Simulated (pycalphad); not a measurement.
All values are pycalphad results on the COST 507 light-alloy database (1999) (1 atm), not direct measurements. The database dates from 1999; later assessments differ in places, in temperatures and in the compounds included. Phase fractions are per mole of atoms. Diffusion is slow at the low end, where real alloys seldom reach equilibrium.

Problem. Give the equilibrium state of Ti-7.547Al (wt.%) at 527 °C.

Solution. hcp, fraction 0.874, with 6.8 Al wt.%; ALM_D019, fraction 0.126, with 13.2 Al wt.%.

Database names, with the compositions (at.%) that they take in these runs: ALM_D019: Ti 77-79 Al 21-23.
